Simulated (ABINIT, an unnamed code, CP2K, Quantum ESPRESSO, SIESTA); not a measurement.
## CdO (Fm-3m, 2 atoms in the cell) computed with different codes at matched settings

Self-consistent single point.

```
CdO
1.0
    0.00000     2.34801     2.34801
    2.34801     0.00000     2.34801
    2.34801     2.34801     0.00000
Cd O
1 1
Cartesian
  0.00000   0.00000   0.00000
  2.34801   2.34801   2.34801
```

Shared settings, as the unnamed code writes them: kpoints.mp_grid.grid = 10 10 10; scf.occupations.method = gaussian; scf.occupations.width = 0.0073 Ry. Potentials and cutoffs stand in the table.

```json
[
 {"code": "ABINIT", "model": "LDA (PW92), PAW (JTH v2.0 LDA PAW)", "pressure (GPa)": "-6.26", "cutoff": "48 Ry"},
 {"code": "Quantum ESPRESSO", "model": "LDA (PZ), GBRV 1.5 ultrasoft (LDA) pseudopotentials", "pressure (GPa)": "-4.92", "cutoff": "40 Ry"},
 {"code": "SIESTA", "model": "LDA PW92, numerical atomic orbitals DZP, PseudoDojo LDA standard norm-conserving potentials (rewritten from UPF to PSML)", "pressure (GPa)": "-10.50", "cutoff": "grid 400 Ry"},
 {"code": "unnamed code", "model": "LDA (PW92), default PAW files made with PBE", "pressure (GPa)": "-6.54", "cutoff": "default"},
 {"code": "CP2K", "model": "LDA (Pade form), GPW, DZVP-MOLOPT-SR-GTH basis, GTH-PADE potentials (GTH_POTENTIALS)", "pressure (GPa)": "-2.72", "cutoff": "grid 500 Ry"}
]
```

No clean gap comes from ABINIT, Quantum ESPRESSO, SIESTA, the unnamed code and CP2K: levels at the Fermi energy touch, overlap or are partly filled at this smearing.

The spread over the programs that give each value: pressure within 7.78 GPa.

SIESTA and CP2K use small atom-centred bases, whose incompleteness enters pressures, forces and empty levels differently from a plane-wave cutoff. The unnamed code's pressure is given at a fixed set of plane waves, as the other plane-wave codes print theirs; with its correction for the finite basis it is -5.89 GPa (the shift of 0.65 GPa shows how far the cutoff is from converged). The same LDA comes in different parametrisations, which differ slightly. In the pressure, Quantum ESPRESSO (by 1.34), SIESTA (by 4.23) and CP2K (by 3.54) lie more than 1 GPa from the median of the plane-wave programs.

The starting cell comes from a database of computed structures (which also holds hypothetical and non-ambient phases and stackings), without a prior relaxation at this level. Its lattice was rescaled by a random factor within 2.5 % of one.

Left out of this page: GPAW and Elk (not drawn, or without a comparable value).

Keys are those of the unnamed code.
